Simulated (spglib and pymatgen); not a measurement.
# RbFe(SeO4)2 structure problem

```cif
data_FeO8RbSe2
_chemical_formula_sum 'Rb1 Fe1 Se2 O8'
_space_group_name_H-M_alt 'P321'
_space_group_IT_number 150
_space_group_name_Hall 'P 3 2"'
_cell_length_a 5.26167
_cell_length_b 5.26167
_cell_length_c 8.88755
_cell_angle_alpha 90.000
_cell_angle_beta 90.000
_cell_angle_gamma 120.000
loop_
_atom_site_label
_atom_site_type_symbol
_atom_site_symmetry_multiplicity
_atom_site_Wyckoff_symbol
_atom_site_fract_x
_atom_site_fract_y
_atom_site_fract_z
_atom_site_occupancy
Rb1 Rb 1 a 0.00000 0.00000 0.00000 1
Fe1 Fe 1 b 0.00000 0.00000 0.50000 1
Se1 Se 2 d 0.66667 0.33333 0.29345 1
O1 O 2 d 0.66667 0.33333 0.10826 1
O2 O 6 g 0.32919 0.08510 0.35352 1
```

Problem. Compute the powder pattern for Co Kα radiation (λ = 1.79026 Å).

Solution. Simulated powder pattern, Co Kα, λ = 1.79026 Å (kinematic, ideal powder, no thermal factors, no anomalous dispersion; the 30 strongest lines at most, above 1 %, up to 2θ = 90°):

```
2θ (°)  I/Imax (%)                    hkl
------  ----------  ---------------------
11.56           11                 (0001)
22.66          9.0             (1 0 -1 0)
25.51          100  (1 0 -1 1)+(0 1 -1 1)
32.68           83  (0 1 -1 2)+(1 0 -1 2)
35.17           12                 (0003)
39.78           48             (1 1 -2 0)
41.57          2.3             (1 1 -2 1)
42.25          3.3  (1 0 -1 3)+(0 1 -1 3)
47.52          1.2                 (0004)
47.86          8.8  (0 2 -2 1)+(2 0 -2 1)
52.40           23  (0 2 -2 2)+(2 0 -2 2)
53.26           15  (1 0 -1 4)+(0 1 -1 4)
54.14          5.1             (1 1 -2 3)
59.42          3.6  (0 2 -2 3)+(2 0 -2 3)
60.48          1.1                 (0005)
63.65           13             (1 1 -2 4)
63.93           14  (2 1 -3 1)+(1 2 -3 1)
65.44          3.6  (1 0 -1 5)+(0 1 -1 5)
67.75           21  (1 2 -3 2)+(2 1 -3 2)
68.49          6.9  (0 2 -2 4)+(2 0 -2 4)
72.22           11             (3 0 -3 0)
73.91          2.0  (2 1 -3 3)+(1 2 -3 3)
74.36          1.1                 (0006)
74.85          4.1             (1 1 -2 5)
78.90          6.5  (0 1 -1 6)+(1 0 -1 6)
79.39          2.7  (0 2 -2 5)+(2 0 -2 5)
82.23          8.5  (2 1 -3 4)+(1 2 -3 4)
82.95          3.2  (3 0 -3 3)+(0 3 -3 3)
85.76          7.1             (2 2 -4 0)
87.82          1.7             (1 1 -2 6)
```

Structure: Materials Project mp-22038, relaxed with DFT. (spglib and pymatgen; tolerance 0.01 Å.)
